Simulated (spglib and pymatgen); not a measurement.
**Mg(NiGe)₆: a form to analyse**

A powder of Mg(NiGe)$_{6}$ is hexagonal.

Simulated powder pattern, Cu Kα1, λ = 1.54056 Å (kinematic, ideal powder, no thermal factors, no anomalous dispersion; the 18 strongest lines at most, above 1 %, up to 2θ = 90°):

| 2θ (°) | I/Imax (%) |
|---|---|
| 20.08 | 16 |
| 22.67 | 6.3 |
| 23.09 | 6.2 |
| 35.16 | 42 |
| 40.06 | 15 |
| 40.82 | 40 |
| 42.24 | 64 |
| 46.29 | 20 |
| 47.19 | 100 |
| 49.93 | 8.0 |
| 50.93 | 29 |
| 63.08 | 7.6 |
| 66.39 | 6.6 |
| 67.94 | 15 |
| 74.32 | 27 |
| 74.61 | 18 |
| 82.97 | 20 |
| 86.47 | 6.0 |

Assign Miller indices and find the cell.

Centring P, a = 5.1011 Å, b = 5.1011 Å, c = 7.8390 Å, α = 90.00°, β = 90.00°, γ = 120.00°. Lines: 20.08° (1 0 -1 0), 22.67° (0002), 23.09° (1 0 -1 1), 35.16° (1 1 -2 0), 40.06° (1 0 -1 3), 40.82° (2 0 -2 0), 42.24° (1 1 -2 2), 46.29° (0004), 47.19° (2 0 -2 2), 49.93° (1 1 -2 3), 50.93° (1 0 -1 4), 63.08° (3 0 -3 0), 66.39° (2 1 -3 3), 67.94° (3 0 -3 2), 74.32° (2 2 -4 0), 74.61° (2 1 -3 4), 82.97° (1 1 -2 6), 86.47° (2 0 -2 6). The structure behind the pattern has space group P6/mmm (No. 191); the lines alone need not fix it.

Structure: Materials Project mp-1104779, relaxed with DFT. By spglib and pymatgen, symprec 0.01 Å.
